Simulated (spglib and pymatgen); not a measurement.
```yaml
crystal:
  lattice:
    - [-3.75181, 5.27536, 3.72306]
    - [3.75181, -5.27536, 3.72306]
    - [3.75181, 5.27536, -3.72306]
  atoms:
    - { symbol: K, position: [0.95057, 0.96815, 0.48242] }
    - { symbol: K, position: [0.48573, 0.46815, 0.51758] }
    - { symbol: Ta, position: [0.00154, 0.50154, 0.50000] }
    - { symbol: Ta, position: [0.00154, 0.00154, 0.00000] }
    - { symbol: W, position: [0.50269, 0.00237, 0.00032] }
    - { symbol: W, position: [0.00205, 0.50237, 0.99968] }
    - { symbol: O, position: [0.06198, 0.24828, 0.31370] }
    - { symbol: O, position: [0.93458, 0.74828, 0.68630] }
    - { symbol: O, position: [0.69350, 0.25002, 0.94348] }
    - { symbol: O, position: [0.30654, 0.75002, 0.05652] }
    - { symbol: O, position: [0.05788, 0.25248, 0.93828] }
    - { symbol: O, position: [0.31420, 0.11960, 0.06172] }
    - { symbol: O, position: [0.05788, 0.61960, 0.30540] }
    - { symbol: O, position: [0.31420, 0.75248, 0.69460] }
    - { symbol: O, position: [0.68655, 0.24633, 0.30512] }
    - { symbol: O, position: [0.94121, 0.38143, 0.69488] }
    - { symbol: O, position: [0.68655, 0.88143, 0.94022] }
    - { symbol: O, position: [0.94121, 0.74633, 0.05978] }
```

Question: Write the same structure as an XYZ file.

Answer: 
```xyz
18
Lattice="-3.7518 5.2754 3.7231 3.7518 -5.2754 3.7231 3.7518 5.2754 -3.7231" Properties=species:S:1:pos:R:3 pbc="T T T"
K      1.8759     2.4522     5.3474
K      1.8759     2.8232     1.6244
Ta     3.7518     0.0000     0.0115
Ta     0.0000     0.0000     0.0115
W     -1.8759     2.6411     1.8792
W      5.6277     2.6343    -1.8439
O      1.8759     0.6721    -0.0128
O      1.8759     4.6033     3.7103
O      1.8759     7.3167     0.0001
O      1.8759    -2.0414     3.7232
O      4.2504     3.9232    -2.3378
O     -0.4985     1.3522     1.3853
O      3.2533    -1.3522     1.3853
O      4.2504     1.3522     1.3853
O     -0.5069     3.9319     2.3372
O      0.5069     6.6188     2.3372
O      4.2587     3.9319     2.3372
O     -0.5069     1.3434     6.0602
```

The structure is the DFT-relaxed one (GGA, GGA+U or r2SCAN) of Materials Project entry mp-1223039. Analysis: spglib and pymatgen, 0.01 Å.
